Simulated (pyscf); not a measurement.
This saddle point was located with ωB97X-D3(BJ)/def2-SVP in PySCF.

```xyz
11

As    -1.7142    -2.3613     1.1092
O     -1.9230    -1.5997    -0.5176
Si    -1.1315    -0.2247    -0.9972
H     -2.7782    -1.5479     1.8436
H     -2.7047    -3.4826     0.8146
H     -0.8526     0.2167     0.7459
H      0.3525    -0.2065    -1.1459
H     -1.6230    -0.1203    -2.4099
O     -1.8693     1.4657    -0.5895
H     -1.3419     1.2055     0.3496
H     -1.6465     2.2515    -1.1140
```

Surface: singlet, charge 0. Lowest wavenumbers (cm⁻¹): 1171i, 76, 123, 148, 188.

**Question.** Which two sides does it connect, and which bonds change?

**Answer.** `[SiH3][O][AsH2]` + `[OH2]` ⇌ `[OH][SiH2][O][AsH2]` + `[H][H]`, a four-centre exchange read from left to right: H–Si, H–O broken and O–Si, H–H formed. At ωB97M-D3(BJ)/def2-TZVP it lies +137.8 kJ/mol from the left side and +224.4 kJ/mol from the right (each side as separated species at their lowest minima found). H₃Si–O–AsH₂ lies 44.7 kJ/mol over its isomer HO–SiH₂–AsH₂, and others may lie lower still (electronic energy, ωB97M-D3(BJ)). This is the saddle that the search found; another between the same sides may lie lower. Elements up to Kr have no core potential and no relativistic terms here.
